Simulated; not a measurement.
DFT, PBE, plane waves, the program's default PAW files: diamond-structure Si, atoms displaced (Si216), 216 atoms. Basis and mesh were picked for this test and aren't claimed converged.

```json
{
 "cell": "16.29, 16.29, 16.29 Å; 90, 90, 90°",
 "distance_to_the_nearest_atom": "2.23 to 2.36 Å",
 "task": "single point",
 "k mesh": "1×1×1",
 "hamiltonian.xc": "pbe",
 "kind_of_files": "paw",
 "scf.occupations.method": "fixed",
 "output.forces": "true",
 "accuracy": "medium (default)",
 "basis.precision": "auto (default)",
 "basis.xc_grid": "2 (default)",
 "scf.eigensolver.kind": "auto (default)",
 "scf.mixing.algorithm": "auto (default)",
 "scf.mixing.preconditioner": "auto (default)",
 "scf.convergence.dr2_threshold": "1e-06 (default)",
 "scf.lower_state_search": "light (default)",
 "k-points after symmetry": "1",
 "bands_at_the_start": "648",
 "electrons": "864",
 "plane waves at Γ": "84727",
 "cutoff (eV)": "420",
 "FFT grid": "120×120×120",
 "symmetry_operations": "1"
}
```

It runs on a single node (Arm Neoverse V2, 96 cores on 1 socket, no SMT, 1 L3 cache group).

Each set of copies ran two to five times on the otherwise empty node; times are medians from launch to the last exit. Processes are pinned to neighbouring cores unless said otherwise. The times hold for this build (release build for Arm (Neoverse V2), one process with threads). Scratch files lie in a memory file system.

Ways to fill 88 cores (the node offers 329 GiB):
- 11 copies of 8 threads, --max-ram 21504MiB
- 8 copies of 11 threads, --max-ram 30720MiB
- 4 copies of 22 threads, --max-ram 61440MiB
- 88 threads, --max-ram 200GiB
- 2 copies of 44 threads, --max-ram 122880MiB

Question: Many such jobs are to be run on this machine. Which way of sharing its cores gives the most finished jobs an hour?

Answer: 11 copies of 8 threads, --max-ram 21504MiB: 1100 jobs an hour; within 8 % of it: 8 copies of 11 threads, --max-ram 30720MiB. At the low end 88 threads, --max-ram 200GiB gives 770. The best is the narrowest job tried, and narrower ones have no timing here. One job is done soonest with 88 threads, --max-ram 200GiB (4.7 s against 35 s).

```csv
way,time till all copies end,jobs an hour,"memory in all, scratch files included"
"11 copies of 8 threads, --max-ram 21504MiB",35 s,1100,65 GiB
"8 copies of 11 threads, --max-ram 30720MiB",26 s,1100,48 GiB
"4 copies of 22 threads, --max-ram 61440MiB",14 s,1000,25 GiB
"2 copies of 44 threads, --max-ram 122880MiB",7.6 s,940,14 GiB
"88 threads, --max-ram 200GiB",4.7 s,770,8.1 GiB
```

Keys are those of the program.
